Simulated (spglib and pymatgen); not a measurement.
```cif
data_H4Ba4Br4O4
_chemical_formula_sum 'Ba4 H4 Br4 O4'
_space_group_name_H-M_alt 'Pnma'
_space_group_IT_number 62
_space_group_name_Hall '-P 2ac 2n'
_cell_length_a 7.62332
_cell_length_b 4.41047
_cell_length_c 10.50877
_cell_angle_alpha 90.000
_cell_angle_beta 90.000
_cell_angle_gamma 90.000
loop_
_atom_site_label
_atom_site_type_symbol
_atom_site_symmetry_multiplicity
_atom_site_Wyckoff_symbol
_atom_site_fract_x
_atom_site_fract_y
_atom_site_fract_z
_atom_site_occupancy
Ba1 Ba 4 c 0.19742 0.25000 0.90786 1
H1 H 4 c 0.23808 0.75000 0.09826 1
Br1 Br 4 c 0.46432 0.25000 0.17695 1
O1 O 4 c 0.13997 0.75000 0.04001 1
```

**Question.** Which lines does a powder of this crystal give with Co Kα radiation (λ = 1.79026 Å)?

**Answer.** Simulated powder pattern, Co Kα, λ = 1.79026 Å (kinematic, ideal powder, no thermal factors, no anomalous dispersion; the 30 strongest lines at most, above 1 %, up to 2θ = 90°):

```
2θ (°)  d (Å)  I/Imax (%)    hkl
------  -----  ----------  -----
23.88   4.326          69  (102)
28.89   3.588         100  (111)
28.93   3.583          27  (201)
32.67   3.183          25  (103)
33.70   3.088          84  (112)
33.73   3.085          29  (202)
37.55   2.781          84  (211)
38.09   2.743          65  (013)
39.84   2.627          12  (004)
40.58   2.581         9.7  (113)
42.25   2.484          18  (104)
42.50   2.470          35  (301)
46.07   2.288          18  (302)
47.41   2.226          24  (213)
47.90   2.205          36  (020)
52.44   2.026        10.0  (105)
54.21   1.965          16  (122)
58.18   1.841          18  (115)
59.86   1.794          11  (222)
61.55   1.749          22  (410)
64.07   1.688          27  (314)
64.65   1.674          10  (403)
65.75   1.649          11  (124)
65.93   1.645          19  (321)
68.45   1.591          13  (206)
68.64   1.588          11  (322)
78.08   1.421          10  (017)
80.20   1.390          14  (512)
84.34   1.333          10  (423)
87.84   1.291          14  (226)
```

Structure: Materials Project mp-643036, relaxed with DFT. Worked out with spglib and pymatgen to 0.01 Å.
